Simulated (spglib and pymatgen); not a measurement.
Ba$_{6}$Mg$_{7}$F$_{26}$: orthorhombic, a = 5.8378 Å, b = 12.1407 Å, c = 15.0814 Å, α = 90.00°, β = 90.00°, γ = 90.00°.

Task: Give the spacings of the planes (3 -2 2) and (-1 0 2) and the angle between them.

Result: d(3 -2 2) = 1.800 Å, d(-1 0 2) = 4.616 Å, angle between normals 125.8°; both lie in the zone [-2 -4 -1].

Task: Compute d for (2 -1 1) and (230) and their interplanar angle.

Result: d(2 -1 1) = 2.789 Å, d(230) = 2.367 Å, angle between normals 50.2°; both lie in the zone [-3 2 8].

Task: Give the spacings of the planes (3 0 -1) and (323) and the angle between them.

Result: d(3 0 -1) = 1.930 Å, d(323) = 1.739 Å, angle between normals 32.7°; both lie in the zone [1 -6 3].

The structure is the DFT-relaxed one (GGA, GGA+U or r2SCAN) of Materials Project entry mp-18549. (spglib and pymatgen; tolerance 0.01 Å.)
